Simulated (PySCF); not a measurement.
Gas-phase reaction: 3 BF2 + 2 C3H6 (propylene) = B(CH3)3 + 2 BF3 + C3H3 (propargyl)

Method: PySCF energies plus ideal-gas RRHO corrections (1 bar). † marks an energy on the PBE0/def2-TZVP geometry and frequencies; other levels use their own. CCSD(T) freezes the core. 6-31G* has spherical d functions here. Open shells (unrestricted): BF2 (multiplicity 2), C3H3 (propargyl) (multiplicity 2); the rest are closed-shell singlets. B3LYP is the form with VWN-RPA correlation. Methyl groups turn as free rotors in B(CH3)3. CCSD(T) isn't extrapolated to the basis-set limit. The harmonic model lacks anharmonicity and excited electronic states, which grow with temperature; levels with a mode under 35 cm⁻¹ are left out. Internal rotation in C3H6 (propylene) is treated as a harmonic vibration of one conformer, which makes the entropy rough. Warning, large T1 diagnostic: C3H3 (propargyl) (CCSD(T)/def2-SVP†). Warning, spin contamination: C3H3 (propargyl) (CCSD(T)/def2-SVP†).

| level | ΔE electronic, kJ | ΔH°(298 K), kJ | ΔS°(298 K), J/K | ΔG°(1400 K), kJ |
|---|---|---|---|---|
| B3LYP/6-31G* | -569 | -578 | -188 | -329 |
| BLYP/def2-TZVP† | -525 | -534 | -188 | -285 |
| CCSD(T)/def2-SVP† | -564 | -574 | -188 | -324 |
| M06-2X/def2-TZVP† | -551 | -561 | -188 | -311 |
| PBE0/def2-SVP† | -570 | -579 | -188 | -330 |
| r2SCAN/def2-TZVP† | -549 | -559 | -188 | -309 |
| ωB97M-V/def2-TZVP† | -589 | -599 | -188 | -349 |
ΔH° is lowest at ωB97M-V/def2-TZVP† and highest at BLYP/def2-TZVP†. No reference value is set beside these.
